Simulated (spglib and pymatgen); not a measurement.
# Ba2Li3TaN4: a form to analyse

The cell below is in an arbitrary setting: basis, origin, orientation and order of atoms are not standard.

```cif
data_Ba4Li6N8Ta2
_chemical_formula_sum 'Ba4 Li6 N8 Ta2'
_space_group_name_H-M_alt 'P 1'
_space_group_IT_number 1
_cell_length_a 15.01809
_cell_length_b 10.16648
_cell_length_c 12.51732
_cell_angle_alpha 149.621
_cell_angle_beta 24.634
_cell_angle_gamma 130.847
loop_
_space_group_symop_operation_xyz
  'x, y, z'
loop_
_atom_site_label
_atom_site_type_symbol
_atom_site_fract_x
_atom_site_fract_y
_atom_site_fract_z
_atom_site_occupancy
Ba1 Ba 0.34862 0.42579 0.74461 1
Ba2 Ba 0.76612 0.39641 0.02117 1
Ba3 Ba 0.28524 0.48917 0.37137 1
Ba4 Ba 0.70274 0.45979 0.64793 1
Li1 Li 0.86597 0.95482 0.32565 1
Li2 Li 0.18539 0.93076 0.06689 1
Li3 Li 0.16004 0.30843 0.17755 1
Li4 Li 0.89132 0.57715 0.21499 1
Li5 Li 0.09837 0.01778 0.74093 1
Li6 Li 0.95299 0.86780 0.65161 1
N1 N 0.20843 0.53666 0.72012 1
N2 N 0.27064 0.04411 0.71499 1
N3 N 0.84293 0.34892 0.67242 1
N4 N 0.45172 0.86303 0.85283 1
N5 N 0.84501 0.90008 0.94696 1
N6 N 0.78072 0.84147 0.67755 1
N7 N 0.20635 0.98550 0.44558 1
N8 N 0.59964 0.02255 0.53971 1
Ta1 Ta 0.63821 0.83026 0.22121 1
Ta2 Ta 0.41315 0.05532 0.17133 1
```

What is the symmetry of this crystal? Give space group, standard cell and sites.

Monoclinic, point group 2/m, Pearson symbol mS40; the primitive cell holds 20 atoms. Sites, in one of the equivalent choices of origin:

Space group C2/c (No. 15); a = 11.366 Å, b = 5.719 Å, c = 11.135 Å, α = γ = 90.00°, β = 118.87°

| atom | site | symmetry | x | y | z |
|---|---|---|---|---|---|
| Ba | 8f | 1 | 0.1530 | 0.2183 | 0.6117 |
| Li | 4e | 2 | 0.0000 | 0.6156 | 0.2500 |
| Li | 8f | 1 | 0.1762 | 0.2935 | 0.0424 |
| Ta | 4e | 2 | 0.0000 | 0.1375 | 0.2500 |
| N | 8f | 1 | 0.3617 | 0.4317 | 0.1127 |
| N | 8f | 1 | 0.0769 | 0.3405 | 0.1624 |

Coordinates from mp-573677 of the Materials Project (computed, not measured). By spglib and pymatgen, symprec 0.01 Å.
